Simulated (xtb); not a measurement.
Al(H)2(iPr) (C3H9Al), SMILES C[CH](C)[AlH2]. All values are semi-empirical tight-binding results from xtb (GFN2-xTB unless named), good for trends rather than for accurate numbers. The structure is a stationary point at GFN2-xTB. The structure was generated by enumeration; whether it is a known compound was not checked.

Optimised geometry:

Bonds (Å): Al1–H2 1.552, Al1–H3 1.552, Al1–C4 2.016, C4–C5 1.539, C4–C6 1.538, C4–H7 1.104, C5–H8 1.091, C5–H9 1.091, C5–H10 1.093, C6–H11 1.092, C6–H12 1.091, C6–H13 1.091. Bond angles (°): H2–Al1–H3 116.3, H2–Al1–C4 121.0, H3–Al1–C4 122.6, Al1–C4–C5 107.7, Al1–C4–C6 110.1, Al1–C4–H7 114.1, C5–C4–C6 111.5, C5–C4–H7 106.8, C6–C4–H7 106.7, C4–C5–H8 111.8, C4–C5–H9 110.5, C4–C5–H10 110.2, H8–C5–H9 108.3, H8–C5–H10 108.4, H9–C5–H10 107.6, C4–C6–H11 110.3, C4–C6–H12 111.6, C4–C6–H13 110.5, H11–C6–H12 108.3, H11–C6–H13 107.7, H12–C6–H13 108.3.
Charge 0, spin multiplicity 1.

For metal compounds this method's bond lengths and energies can be far off.

| Quantity | Value |
|---|---|
| orbital gap | 4.22 eV |
| zero-point energy | 64.1 kcal/mol |
| G − E(el) at 298.15 K (modified RRHO) | 44.6 kcal/mol |

Computed atomic charges and the Wiberg bond orders between heavy atoms:
charges (e) Al1 0.38, H2 -0.16, H3 -0.16, C4 -0.12, C5 -0.10, C6 -0.10, H7 0.04, H8 0.04, H9 0.03, H10 0.05, H11 0.05, H12 0.04, H13 0.03. Bond orders Al1–C4 0.96, C4–C5 0.98, C4–C6 0.98.
